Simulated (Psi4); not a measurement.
A dimer, C4H4S ··· COS (SMILES c1ccsc1 and O=C=S); the first 9 atoms form monomer A.

```
12

C      0.4784    -0.8605    -0.1564
C     -0.8831    -0.4539    -0.0921
C     -1.0192     0.8817     0.1558
S      0.5086     1.6522     0.3126
C      1.3447     0.1753     0.0439
H      0.7976    -1.8755    -0.3430
H     -1.7208    -1.1232    -0.2239
H     -1.9280     1.4519     0.2544
H      2.4218     0.1520     0.0486
O     -2.0981     3.9848     1.0057
C     -1.1380     4.5828     1.2421
S      0.1599     5.3913     1.5619
```

### Question
What interaction energy does SAPT0/jun-cc-pVDZ, frozen core run with Psi4 give, and which attractive term is the largest?

### Answer
Total -1.16 kcal/mol: electrostatics -1.25, exchange 2.73, induction -0.32, dispersion -2.33. The most attractive term is dispersion.
